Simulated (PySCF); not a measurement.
Gas-phase reaction: SiHF3 + 2 SiH2 ⇌ 2 SiHF + SiH3F

Method: PySCF energies plus ideal-gas RRHO corrections (1 bar). † marks an energy on the PBE0/def2-TZVP geometry and frequencies; other levels use their own. CCSD(T) freezes the core. 6-31G* has spherical d functions here. All species are closed-shell singlets. B3LYP is the form with VWN-RPA correlation. SiHF: computed as isolated molecules; such fragments, hydroxides, amides, oligomers or adducts are transient or little studied in the gas. CCSD(T) isn't extrapolated to the basis-set limit; its ΔH°(298 K) is -4.7 kJ in def2-SVP and 1.3 kJ in def2-TZVPP. The harmonic model lacks anharmonicity and excited electronic states, which grow with temperature; levels with a mode under 35 cm⁻¹ are left out.

ΔH° and ΔS° at 298 K: B3LYP/6-31G* -4 kJ, 23 J/K; B3LYP/def2-TZVP† -17 kJ, 24 J/K; CCSD(T)/def2-TZVPP† 1 kJ, 24 J/K.

### Question
With the heat capacities included, give log10 K (1 bar) at 800, 1200, 1400, 1600, 1800 K from B3LYP/6-31G*, B3LYP/def2-TZVP†, CCSD(T)/def2-TZVPP†.

### Answer
```json
[
 {"T (K)": "800", "B3LYP/6-31G*": "1.3", "B3LYP/def2-TZVP†": "2.2", "CCSD(T)/def2-TZVPP†": "1.0"},
 {"T (K)": "1200", "B3LYP/6-31G*": "1.2", "B3LYP/def2-TZVP†": "1.8", "CCSD(T)/def2-TZVPP†": "1.0"},
 {"T (K)": "1400", "B3LYP/6-31G*": "1.1", "B3LYP/def2-TZVP†": "1.7", "CCSD(T)/def2-TZVPP†": "1.0"},
 {"T (K)": "1600", "B3LYP/6-31G*": "1.1", "B3LYP/def2-TZVP†": "1.6", "CCSD(T)/def2-TZVPP†": "1.0"},
 {"T (K)": "1800", "B3LYP/6-31G*": "1.1", "B3LYP/def2-TZVP†": "1.5", "CCSD(T)/def2-TZVPP†": "1.0"}
]
```
